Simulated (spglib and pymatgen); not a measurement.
The cell below is in an arbitrary setting: basis, origin, orientation and order of atoms are not standard.

```cif
data_Ba2O6ReTm
_chemical_formula_sum 'Ba2 O6 Re1 Tm1'
_space_group_name_H-M_alt 'P 1'
_space_group_IT_number 1
_cell_length_a 5.94797
_cell_length_b 10.30219
_cell_length_c 14.56949
_cell_angle_alpha 19.471
_cell_angle_beta 35.264
_cell_angle_gamma 30.000
loop_
_space_group_symop_operation_xyz
  'x, y, z'
loop_
_atom_site_label
_atom_site_type_symbol
_atom_site_fract_x
_atom_site_fract_y
_atom_site_fract_z
_atom_site_occupancy
Ba1 Ba 0.60794 0.45809 0.90854 1
Ba2 Ba 0.60794 0.45809 0.40854 1
O1 O 0.08190 0.45809 0.92156 1
O2 O 0.60794 0.93205 0.92156 1
O3 O 0.08190 0.98413 0.39552 1
O4 O 0.13398 0.45809 0.39552 1
O5 O 0.60794 0.98413 0.39552 1
O6 O 0.13398 0.93205 0.92156 1
Re1 Re 0.60794 0.45809 0.15854 1
Tm1 Tm 0.60794 0.45809 0.65854 1
```

Question: What is the symmetry of this crystal? Give space group, standard cell and sites.

Answer: Cubic, point group m-3m, Pearson symbol cF40; the primitive cell holds 10 atoms. Sites, in one of the equivalent choices of origin:

Space group Fm-3m (No. 225); a = 8.4117 Å, b = 8.4117 Å, c = 8.4117 Å, α = 90.00°, β = 90.00°, γ = 90.00°

```csv
atom,site,symmetry,x,y,z
Ba,8c,-43m,0.2500,0.2500,0.2500
Tm,4b,m-3m,0.5000,0.5000,0.5000
Re,4a,m-3m,0.0000,0.0000,0.0000
O,24e,4m.m,0.0000,0.0000,0.2370
```

Structure: Materials Project mp-13934, relaxed with DFT. By spglib and pymatgen, symprec 0.01 Å.
